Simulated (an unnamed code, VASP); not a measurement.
# GeH2: VASP beside the unnamed code, part 2 of 2

Aim: how closely do two programs agree when they are given the same cell, functional and k mesh? The cell is generated by rule, not measured, and may not be a known phase. The cell is taken from a series of runs on this material, whose earlier steps may have relaxed, scaled, displaced or heated it; both programs get it as it stands.

VASP 6.6.1 and the unnamed code.

So far. Step 2 (unnamed code: single point, PBEsol, pair 1): The run ends at a pressure of 0.26 GPa, with forces up to 0.14 eV/Å. Step 3 (VASP: single point, PBEsol, pair 1): The run ends at a pressure of 0.00 GPa, with forces up to 0.14 eV/Å.

The structure was built from a prototype and need not be the compound's stable phase.

## (5) the unnamed code: single point, PBEsol, pair 2

Level of this step: the unnamed code beside VASP: Kohn-Sham DFT, plane waves, PBEsol (unnamed code).

With cell and atoms fixed, the geometry can't cause a difference; cores, projectors, grids and the points listed under the comparison can.

The cell is taken from a series of runs on this material, whose earlier steps may have relaxed, scaled, displaced or heated it; both programs get it as it stands.

input.yaml reads:

```yaml
crystal:
  lattice:
    - [4.3161536403, 0.0, 3.2501309717]
    - [4.3161536403, 0.0, -3.2501309717]
    - [0.0, 4.3161536403, 3.2501309717]
  atoms:
    - { symbol: Ge, position: [-9.50986e-05, 0.0, 9.50986e-05] }
    - { symbol: Ge, position: [0.5000950986, 0.5, -9.50986e-05] }
    - { symbol: Ge, position: [0.25, 0.2500950986, 0.5000950986] }
    - { symbol: Ge, position: [0.75, 0.7499049014, 0.4999049014] }
    - { symbol: H, position: [-0.0181442008, 0.3309559749, 0.3064422663] }
    - { symbol: H, position: [0.5181442008, 0.7882980655, 0.3128117741] }
    - { symbol: H, position: [0.0245137086, 0.6690440251, 0.6871882259] }
    - { symbol: H, position: [0.4754862914, 0.2117019345, 0.6935577337] }
    - { symbol: H, position: [0.5809559749, 0.2254862914, 0.1871882259] }
    - { symbol: H, position: [0.0382980655, 0.7745137086, 0.1935577337] }
    - { symbol: H, position: [0.9190440251, 0.2681442008, 0.8064422663] }
    - { symbol: H, position: [0.4617019345, 0.7318557992, 0.8128117741] }
kpoints:
  mp_grid: { grid: [8, 8, 8] }
hamiltonian:
  xc: pbesol
scf:
  occupations: { method: methfessel_paxton, width: 0.15 }
output:
  forces: true
  stress: true
  eigenvalues: true
```

The run is started by

```bash
dft run input.yaml --threads 8 --pin off --max-ram 14336MiB --backend cpu --events-out ev --progress --plain --runs-dir out
```

Numbers of over 12 decimals in the logs are rounded to 6 here.

The program printed:

```text
[...]
Crystal: 12 atoms, lattice volume = 121.095 Å³
Basis set: ecut = 420 eV, 2323 PW (Γ), exchange–correlation on 80×80×80 points (8 copies of the dense FFT grid, shifted against one another)
Bands: 44, of which v1, the nominal top of the filled ones, is band 32 counted from 1 (31 counted from 0)
Symmetry: 8 space group operations
[...]
k-points: 59 of 512 (time reversal used)
[...]
k-point 0: bands = [... 28 lower, 1.7563, 1.7851, 4.8191, 5.4733, 6.2499, 8.4931, 9.0285, 9.8706, ... 8 higher]
  k-point 1: bands = [... 28 lower, 2.6331, 2.6428, 4.8275, 5.6994, 6.2304, 8.5943, 9.1524, 9.3494, ... 8 higher]
  k-point 2: bands = [... 28 lower, 3.8263, 3.8485, 4.6017, 6.2991, 6.5098, 7.8482, 8.8773, 9.8622, ... 8 higher]
  k-point 58: bands = [... 28 lower, 3.0866, 3.0866, 7.2782, 7.2782, 9.7300, 9.7300, 10.3516, 10.3516, ... 8 higher]
[key lines of the parts left out:]
SCF converged after 8 iterations
Free energy (F): -17133.630653 eV
Fermi energy:    7.146153 eV
P = ⅓ Tr σ = 0.7603 GPa (7.603 kbar)
```

Run time: 3.5 s. Hardware: 8 threads of Arm Neoverse V2, shared host.

The run ends at a pressure of 0.76 GPa, with forces up to 0.22 eV/Å.

## (6) VASP: single point, PBEsol, pair 2

The same cell, functional, mesh and smearing now go to VASP, with its own data sets.

INCAR reads:

```
SYSTEM = GeH2
PREC = Accurate
ENCUT = 500
EDIFF = 1E-06
NELM = 120
ISMEAR = 1
SIGMA = 0.15
LREAL = .FALSE.
ALGO = Normal
GGA = PS
NBANDS = 44
LORBIT = 11
LWAVE = .FALSE.
LCHARG = .FALSE.
ISIF = 2
LASPH = .TRUE.
GGA_COMPAT = .FALSE.
KPAR = 2
```

POSCAR reads:

```
GeH2
1.0
    4.3161536403      0.0000000000      3.2501309717
    4.3161536403      0.0000000000     -3.2501309717
    0.0000000000      4.3161536403      3.2501309717
Ge H
4 8
Direct
    0.9999049014      1.0000000000      0.0000950986
    0.5000950986      0.5000000000      0.9999049014
    0.2500000000      0.2500950986      0.5000950986
    0.7500000000      0.7499049014      0.4999049014
    0.9818557992      0.3309559749      0.3064422663
    0.5181442008      0.7882980655      0.3128117741
    0.0245137086      0.6690440251      0.6871882259
    0.4754862914      0.2117019345      0.6935577337
    0.5809559749      0.2254862914      0.1871882259
    0.0382980655      0.7745137086      0.1935577337
    0.9190440251      0.2681442008      0.8064422663
    0.4617019345      0.7318557992      0.8128117741
```

KPOINTS reads:

```
Automatic mesh
0
Gamma
8 8 8
0 0 0
```

PAW data sets: Ge_d and H (PBE family, release 64).

The run is started by

```bash
mpirun -np 2 vasp_std
```

The program printed:

```text
[banner, memory and clock lines left out]
running    2 mpi-ranks, on    1 nodes
[...]
[... a notice as in an earlier step ...]

 LDA part: xc-table for (Slater+PW92), standard interpolation
 POSCAR, INCAR and KPOINTS ok, starting setup
[...]
entering main loop
       N       E                     dE             d eps       ncg     rms          rms(c)
DAV:   1     0.592596298390E+03    0.59260E+03   -0.28946E+04  6332   0.349E+03
DAV:   2     0.705223679199E+02   -0.52207E+03   -0.49421E+03  5192   0.825E+02
DAV:   3    -0.344970053544E+02   -0.10502E+03   -0.10161E+03  5700   0.199E+02
DAV:   4    -0.413168808716E+02   -0.68199E+01   -0.67152E+01  6268   0.562E+01
[...]
DAV:  12    -0.405613366823E+02    0.14589E-04   -0.37077E-05  6492   0.575E-02    0.830E-03
DAV:  13    -0.405613354391E+02    0.12431E-05   -0.55223E-06  5380   0.142E-02    0.276E-03
DAV:  14    -0.405613354425E+02   -0.33324E-08   -0.30513E-07  3088   0.387E-03
   1 F= -.40561335E+02 E0= -.40560675E+02  d E =-.198136E-02
```

OUTCAR, selected parts (step 6):

```text
  Total        0.0980440      0.0980440      0.9194949      0.0000000      0.0000000      0.0000000
  in kB        1.2972005      1.2972005     12.1656485      0.0000000      0.0000000      0.0000000
  external PRESSURE =       4.9200165 kB  Pullay stress =       0.0000000 kB

 POSITION                                       TOTAL-FORCE (eV/Angst)
 -----------------------------------------------------------------------------------
      4.31574      0.00041      3.25013        -0.050034      0.050034     -0.000000
      4.31656      4.31574      3.25013         0.050034     -0.050034     -0.000000
      2.15849      2.15849      1.62507         0.050034      0.050034     -0.000000
      6.47382      2.15767      1.62507        -0.050034     -0.050034     -0.000000
      5.66630      1.32265      3.11149         0.029377     -0.028060     -0.219825
      5.63881      1.35014      0.13864        -0.028060      0.029377      0.219825
      2.99350      2.96601      0.13864         0.028060     -0.029377      0.219825
      2.96601      2.99350      3.11149        -0.029377      0.028060     -0.219825
      3.48073      0.80793      1.76371        -0.028060     -0.029377      0.219825
      3.50822      0.83542     -1.76371         0.029377      0.028060     -0.219825
      5.12409      3.48073      4.73655        -0.029377     -0.028060     -0.219825
      5.15158      3.50822      1.76371         0.028060      0.029377      0.219825
 -----------------------------------------------------------------------------------
    total drift:                               -0.000000      0.000000     -0.000000

  FREE ENERGIE OF THE ION-ELECTRON SYSTEM (eV)
  ---------------------------------------------------
  free  energy   TOTEN  =       -40.5613354425 eV

  energy  without entropy=      -40.5593540778  energy(sigma->0) =      -40.56067499

[... 2 parts as in an earlier step ...]

[... 1 further part left out ...]
[key lines of the parts left out:]
E-fermi :   4.2956
```

The run ends at a pressure of 0.49 GPa, with forces up to 0.22 eV/Å.

## (7) Differences

The two programs side by side:

```csv
quantity,unnamed code,VASP,difference
pressure (GPa),0.76,0.49,+0.27
```

Forces on 8 of the 12 atoms, those with the largest forces and the largest differences (eV/Å; atoms numbered as in POSCAR):

| atom | unnamed code x, y, z | VASP x, y, z |
| --- | --- | --- |
| H5 | 0.030, -0.027, -0.221 | 0.029, -0.028, -0.220 |
| H6 | -0.027, 0.030, 0.221 | -0.028, 0.029, 0.220 |
| H7 | 0.027, -0.030, 0.221 | 0.028, -0.029, 0.220 |
| H8 | -0.030, 0.027, -0.221 | -0.029, 0.028, -0.220 |
| H9 | -0.027, -0.030, 0.221 | -0.028, -0.029, 0.220 |
| H10 | 0.030, 0.027, -0.221 | 0.029, 0.028, -0.220 |
| H11 | -0.030, -0.027, -0.221 | -0.029, -0.028, -0.220 |
| H12 | 0.027, 0.030, 0.221 | 0.028, 0.029, 0.220 |

The forces differ by 0.7 meV/Å r.m.s., which is 0.6 % of the r.m.s. force of 0.108 eV/Å (both taken over all components).

## (8) the unnamed code: single point, PBEsol, pair 3

A single point takes one fixed geometry, so differences don't come from the geometry; what else differs is listed under the comparison.

The cell is taken from a series of runs on this material, whose earlier steps may have relaxed, scaled, displaced or heated it; both programs get it as it stands.

input.yaml reads:

```yaml
crystal:
  lattice:
    - [4.3161536403, 0.0, 3.2501309717]
    - [4.3161536403, 0.0, -3.2501309717]
    - [0.0, 4.3161536403, 3.2501309717]
  atoms:
    - { symbol: Ge, position: [-0.0001494406, 0.0, 0.0001494406] }
    - { symbol: Ge, position: [0.5001494406, 0.5, -0.0001494406] }
    - { symbol: Ge, position: [0.25, 0.2501494406, 0.5001494406] }
    - { symbol: Ge, position: [0.75, 0.7498505594, 0.4998505594] }
    - { symbol: H, position: [-0.0285123155, 0.343143949, 0.3046224069] }
    - { symbol: H, position: [0.5285123155, 0.7761100914, 0.3146316335] }
    - { symbol: H, position: [0.0385215421, 0.656856051, 0.6853683665] }
    - { symbol: H, position: [0.4614784579, 0.2238899086, 0.6953775931] }
    - { symbol: H, position: [0.593143949, 0.2114784579, 0.1853683665] }
    - { symbol: H, position: [0.0261100914, 0.7885215421, 0.1953775931] }
    - { symbol: H, position: [0.906856051, 0.2785123155, 0.8046224069] }
    - { symbol: H, position: [0.4738899086, 0.7214876845, 0.8146316335] }
kpoints:
  mp_grid: { grid: [8, 8, 8] }
hamiltonian:
  xc: pbesol
scf:
  occupations: { method: methfessel_paxton, width: 0.15 }
output:
  forces: true
  stress: true
  eigenvalues: true
```

The run is started by

```bash
dft run input.yaml --threads 8 --pin off --max-ram 14336MiB --backend cpu --events-out ev --progress --plain --runs-dir out
```

The program printed:

```text
[...]
Crystal: 12 atoms, lattice volume = 121.095 Å³
Basis set: ecut = 420 eV, 2323 PW (Γ), exchange–correlation on 80×80×80 points (8 copies of the dense FFT grid, shifted against one another)
Bands: 44, of which v1, the nominal top of the filled ones, is band 32 counted from 1 (31 counted from 0)
Symmetry: 8 space group operations
[...]
k-points: 59 of 512 (time reversal used)
[...]
k-point 0: bands = [... 28 lower, 1.8096, 1.8096, 4.4889, 5.3902, 6.7468, 8.3632, 9.0299, 9.8405, ... 8 higher]
  k-point 1: bands = [... 28 lower, 2.6845, 2.7050, 4.5454, 5.6139, 6.6429, 8.4646, 9.1378, 9.3540, ... 8 higher]
  k-point 2: bands = [... 28 lower, 3.8203, 3.8743, 4.5015, 6.1983, 6.6809, 7.8558, 8.7339, 9.9496, ... 8 higher]
  k-point 58: bands = [... 28 lower, 3.0834, 3.0834, 7.0091, 7.0091, 10.1454, 10.1454, 10.1935, 10.1935, ... 8 higher]
[key lines of the parts left out:]
SCF converged after 8 iterations
Free energy (F): -17133.786909 eV
Fermi energy:    7.005883 eV
P = ⅓ Tr σ = 1.7191 GPa (17.191 kbar)
```

The job ended after 3.5 s (8 threads of Arm Neoverse V2, shared host).

The run ends at a pressure of 1.72 GPa, with forces up to 0.25 eV/Å.

## (9) VASP: single point, PBEsol, pair 3

The same cell, functional, mesh and smearing now go to VASP, with its own data sets.

INCAR is that of step 6.

POSCAR reads:

```
GeH2
1.0
    4.3161536403      0.0000000000      3.2501309717
    4.3161536403      0.0000000000     -3.2501309717
    0.0000000000      4.3161536403      3.2501309717
Ge H
4 8
Direct
    0.9998505594      1.0000000000      0.0001494406
    0.5001494406      0.5000000000      0.9998505594
    0.2500000000      0.2501494406      0.5001494406
    0.7500000000      0.7498505594      0.4998505594
    0.9714876845      0.3431439490      0.3046224069
    0.5285123155      0.7761100914      0.3146316335
    0.0385215421      0.6568560510      0.6853683665
    0.4614784579      0.2238899086      0.6953775931
    0.5931439490      0.2114784579      0.1853683665
    0.0261100914      0.7885215421      0.1953775931
    0.9068560510      0.2785123155      0.8046224069
    0.4738899086      0.7214876845      0.8146316335
```

KPOINTS is that of step 6.

The run is started by

```bash
mpirun -np 2 vasp_std
```

The program printed:

```text
[... set-up lines as in an earlier step ...]
 entering main loop
       N       E                     dE             d eps       ncg     rms          rms(c)
DAV:   1     0.594771192783E+03    0.59477E+03   -0.28955E+04  6324   0.349E+03
DAV:   2     0.706783949628E+02   -0.52409E+03   -0.49598E+03  5192   0.828E+02
DAV:   3    -0.346814088744E+02   -0.10536E+03   -0.10189E+03  5696   0.200E+02
DAV:   4    -0.415136526412E+02   -0.68322E+01   -0.67331E+01  6204   0.563E+01
[...]
DAV:  11    -0.407174829530E+02   -0.70789E-05   -0.28357E-04  6900   0.156E-01    0.222E-02
DAV:  12    -0.407174677634E+02    0.15190E-04   -0.40554E-05  6552   0.599E-02    0.658E-03
DAV:  13    -0.407174667875E+02    0.97584E-06   -0.70365E-06  5500   0.159E-02
   1 F= -.40717467E+02 E0= -.40717237E+02  d E =-.690263E-03
```

Hardware: 2 MPI ranks of Intel Xeon Platinum 8375C at 2.90GHz (Ice Lake), shared host.

From OUTCAR (step 9):

```text
  Total        0.4807282      0.4807282      2.4529640      0.0000000      0.0000000      0.0000000
  in kB        6.3604162      6.3604162     32.4546637      0.0000000      0.0000000      0.0000000
  external PRESSURE =      15.0584987 kB  Pullay stress =       0.0000000 kB

 POSITION                                       TOTAL-FORCE (eV/Angst)
 -----------------------------------------------------------------------------------
      4.31551      0.00065      3.25013        -0.041329      0.041329      0.000000
      4.31680      4.31551      3.25013         0.041329     -0.041329      0.000000
      2.15872      2.15872      1.62507         0.041329      0.041329      0.000000
      6.47359      2.15743      1.62507        -0.041329     -0.041329      0.000000
      5.67415      1.31480      3.03226         0.030564     -0.061101     -0.240347
      5.63095      1.35800      0.21787        -0.061101      0.030564      0.240347
      3.00136      2.95816      0.21787         0.061101     -0.030564      0.240347
      2.95816      3.00136      3.03226        -0.030564      0.061101     -0.240347
      3.47287      0.80008      1.84293        -0.061101     -0.030564      0.240347
      3.51608      0.84328     -1.84293         0.030564      0.061101     -0.240347
      5.11623      3.47287      4.65733        -0.030564     -0.061101     -0.240347
      5.15943      3.51608      1.84293         0.061101      0.030564      0.240347
 -----------------------------------------------------------------------------------
    total drift:                               -0.000000      0.000000     -0.000000

  FREE ENERGIE OF THE ION-ELECTRON SYSTEM (eV)
  ---------------------------------------------------
  free  energy   TOTEN  =       -40.7174667875 eV

  energy  without entropy=      -40.7167765249  energy(sigma->0) =      -40.71723670

[... 2 parts as in an earlier step ...]

[... 1 further part left out ...]
[key lines of the parts left out:]
E-fermi :   4.1572
```

The run ends at a pressure of 1.51 GPa, with forces up to 0.25 eV/Å.

## (10) Differences

Both answers:

```csv
quantity,unnamed code,VASP,difference
pressure (GPa),1.72,1.51,+0.21
```

Forces on 10 of the 12 atoms, those with the largest forces and the largest differences (eV/Å; atoms numbered as in POSCAR):

```
atom         unnamed x, y, z            VASP x, y, z
 Ge2    0.040, -0.040, 0.000    0.041, -0.041, 0.000
 Ge3     0.040, 0.040, 0.000     0.041, 0.041, 0.000
 Ge4   -0.040, -0.040, 0.000   -0.041, -0.041, 0.000
  H5   0.030, -0.061, -0.240   0.031, -0.061, -0.240
  H6    -0.061, 0.030, 0.240    -0.061, 0.031, 0.240
  H7    0.061, -0.030, 0.240    0.061, -0.031, 0.240
  H8   -0.030, 0.061, -0.240   -0.031, 0.061, -0.240
 H10    0.030, 0.061, -0.240    0.031, 0.061, -0.240
 H11  -0.030, -0.061, -0.240  -0.031, -0.061, -0.240
 H12     0.061, 0.030, 0.240     0.061, 0.031, 0.240
```

The forces differ by 0.6 meV/Å r.m.s., which is 0.5 % of the r.m.s. force of 0.119 eV/Å (both taken over all components).

## (11) Results

```json
{
 "r.m.s. force difference (single point, PBEsol, pair 1)": "0.73 meV/Å",
 "r.m.s. force difference (single point, PBEsol, pair 2)": "0.69 meV/Å",
 "r.m.s. force difference (single point, PBEsol, pair 3)": "0.64 meV/Å"
}
```

What this shows: The r.m.s. force difference is 0.73 meV/Å (single point, PBEsol, pair 1), within the 12 meV/Å picked in this series as the mark of a large difference. 5 further pairs of this series are not shown here. Such differences can come from data sets, numerical settings and the points named under the comparisons, not from the functional's error against experiment.

[Lines on the potential files, build, host, timing and source positions are cut from VASP's logs without a mark.]

[Logs are printed without paths, hosts, clocks, repeated set-up lines and the standing remarks that a program may print on its own settings, such as how far it seeks lower states.]

[Hosts, paths, dates, database ids (printed as entryN), source tags and the programs' standing remarks are cut or masked in the printed files.]

[VASP runs that did not converge can be left out without a line of their own.]
